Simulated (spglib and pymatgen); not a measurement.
# Hf₂Sb₂Pb₄O₁₃: one structure

```cif
data_Hf4O26Pb8Sb4
_chemical_formula_sum 'Hf4 Sb4 Pb8 O26'
_space_group_name_H-M_alt 'Imm2'
_space_group_IT_number 44
_space_group_name_Hall 'I 2 -2'
_cell_length_a 7.59464
_cell_length_b 7.62408
_cell_length_c 10.75502
_cell_angle_alpha 90.000
_cell_angle_beta 90.000
_cell_angle_gamma 90.000
loop_
_space_group_symop_operation_xyz
  'x, y, z'
  '-x, -y, z'
  '-x, y, z'
  'x, -y, z'
  'x+1/2, y+1/2, z+1/2'
  '-x+1/2, -y+1/2, z+1/2'
  '-x+1/2, y+1/2, z+1/2'
  'x+1/2, -y+1/2, z+1/2'
loop_
_atom_site_label
_atom_site_type_symbol
_atom_site_symmetry_multiplicity
_atom_site_Wyckoff_symbol
_atom_site_fract_x
_atom_site_fract_y
_atom_site_fract_z
_atom_site_occupancy
Hf1 Hf 4 d 0.00000 0.25080 0.00040 1
Sb1 Sb 4 c 0.24940 0.50000 0.24980 1
Pb1 Pb 4 d 0.50000 0.24920 0.00010 1
Pb2 Pb 4 c 0.24950 0.00000 0.24940 1
O1 O 2 a 0.00000 0.00000 0.07740 1
O2 O 2 a 0.00000 0.00000 0.67990 1
O3 O 8 e 0.29740 0.30920 0.37310 1
O4 O 2 b 0.50000 0.00000 0.42580 1
O5 O 2 b 0.00000 0.50000 0.31810 1
O6 O 8 e 0.20010 0.31160 0.12620 1
O7 O 2 a 0.00000 0.00000 0.37730 1
```

Question: Treat the ions as point charges Hf +4, Sb +5, Pb +2, O -2: what are the Madelung potentials and the lattice sum per formula unit?

Answer: Ewald energy -807.84 eV per Hf2Sb2Pb4O13 (-77945 kJ/mol). Potentials: Hf (4d) -42.81 V, Sb (4c) -50.94 V, Pb (4d) -20.25 V, Pb (4c) -20.38 V, O (2a at 0.000, 0.000, 0.077) 21.77 V, O (2a at 0.000, 0.000, 0.680) 25.18 V, O (8e at 0.297, 0.309, 0.373) 23.74 V, O (2b at 0.500, 0.000, 0.426) 21.83 V, O (2b at 0.000, 0.500, 0.318) 25.43 V, O (8e at 0.200, 0.312, 0.126) 23.84 V, O (2a at 0.000, 0.000, 0.377) 16.04 V (zero of potential: the cell average). This is the point-charge term alone, without repulsion, polarisation or covalency.

Structure: Materials Project mp-1224490, relaxed with DFT. (spglib and pymatgen; tolerance 0.01 Å.)
